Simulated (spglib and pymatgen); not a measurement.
Space group P-62m (No. 189); a = b = 7.2446 Å, c = 3.8719 Å, α = β = 90.00°, γ = 120.00°

```tsv
atom	site	symmetry	x	y	z
Y	3f	m2m	0.0000	0.5957	0.0000
Zn	3g	m2m	0.7500	0.7500	0.5000
Pd	1a	-62m	0.0000	0.0000	0.0000
Pd	2d	-6..	0.3333	0.6667	0.5000
```

Task: Generate every atomic position in the conventional cell.

Result: 9 atoms, in fractional coordinates:

| atom | x | y | z |
|---|---|---|---|
| Y | 0.0000 | 0.5957 | 0.0000 |
| Y | 0.4043 | 0.4043 | 0.0000 |
| Y | 0.5957 | 0.0000 | 0.0000 |
| Zn | 0.0000 | 0.2500 | 0.5000 |
| Zn | 0.2500 | 0.0000 | 0.5000 |
| Zn | 0.7500 | 0.7500 | 0.5000 |
| Pd | 0.0000 | 0.0000 | 0.0000 |
| Pd | 0.3333 | 0.6667 | 0.5000 |
| Pd | 0.6667 | 0.3333 | 0.5000 |

Structure: Materials Project mp-1078813, relaxed with DFT. Worked out with spglib and pymatgen to 0.01 Å.
